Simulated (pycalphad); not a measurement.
An equivalent pycalphad script:

```python
from pycalphad import Database, equilibrium, calculate, variables as v
import numpy as np
db = Database('COST507.tdb')
comps = ['MG', 'AL', 'CU', 'VA']
phases = ['ALCU_DELTA', 'ALCU_EPSILON', 'ALCU_ETA', 'ALCU_PRIME', 'ALCU_THETA', 'ALCU_ZETA', 'ALMG_BETA', 'ALMG_EPS', 'ALMG_GAMMA', 'BCC_A2', 'CUMG2', 'FCC_A1', 'GAMMA_D83', 'GAMMA_H', 'HCP_A3', 'LAVES_C15', 'LAVES_C36', 'LIQUID', 'QPHASE', 'SPHASE', 'TAU', 'VPHASE']
eq = equilibrium(db, comps, phases, {v.X('AL'): 0.1034, v.X('CU'): 0.1948, v.T: np.arange(1650, 349, -50), v.P: 101325, v.N: 1}, output=['HM', 'SM'])
```

Computed with pycalphad from the COST 507 light-alloy database (1999), at 1 atm. No gas phase is included, though pure Mg would boil below 1650 K. The database dates from 1999; later assessments differ in places, in temperatures and in the compounds included. Amounts are mole fractions of atoms. Kinetics are ignored, which matters at the lower temperatures.

Results at three of the temperatures:

```
T = 1500.00 K, P = 101325 Pa, N = 1 mol of atoms
G = -101584 J/mol, H = 39513 J/mol, S = 94.06 J/(mol K)  (SER reference)
chemical potentials (J/mol): Mg -92758, Al -116276, Cu -125583
phase             fraction      x(Mg)      x(Al)      x(Cu)
LIQUID              1.0000     0.7018     0.1034     0.1948
```

```
T = 650.00 K, P = 101325 Pa, N = 1 mol of atoms
G = -33859 J/mol, H = 1622 J/mol, S = 54.59 J/(mol K)  (SER reference)
chemical potentials (J/mol): Mg -25281, Al -50589, Cu -55885
phase             fraction      x(Mg)      x(Al)      x(Cu)
HCP_A3              0.5530     0.9988     0.0012   7.01e-05
LAVES_C15           0.4470     0.3344     0.2299     0.4357
```

```
T = 350.00 K, P = 101325 Pa, N = 1 mol of atoms
G = -19763 J/mol, H = -6436 J/mol, S = 38.08 J/(mol K)  (SER reference)
chemical potentials (J/mol): Mg -11542, Al -35920, Cu -40806
phase             fraction      x(Mg)      x(Al)      x(Cu)
HCP_A3              0.5527     1.0000    6.5e-06   2.27e-08
LAVES_C15           0.4473     0.3333     0.2312     0.4355
```

Changes of the phase set, refined by bisection:

```
T (K)                 phases above                 phases below
-----  ---------------------------  ---------------------------
931.0                       LIQUID           LAVES_C15 + LIQUID
798.4           LAVES_C15 + LIQUID  HCP_A3 + LAVES_C15 + LIQUID
787.5  HCP_A3 + LAVES_C15 + LIQUID           HCP_A3 + LAVES_C15
```

Database names, with the compositions (at.%) that they take in these runs: LAVES_C15: Cu 42-44 Mg 33 Al 23-25. HCP_A3 is hcp.
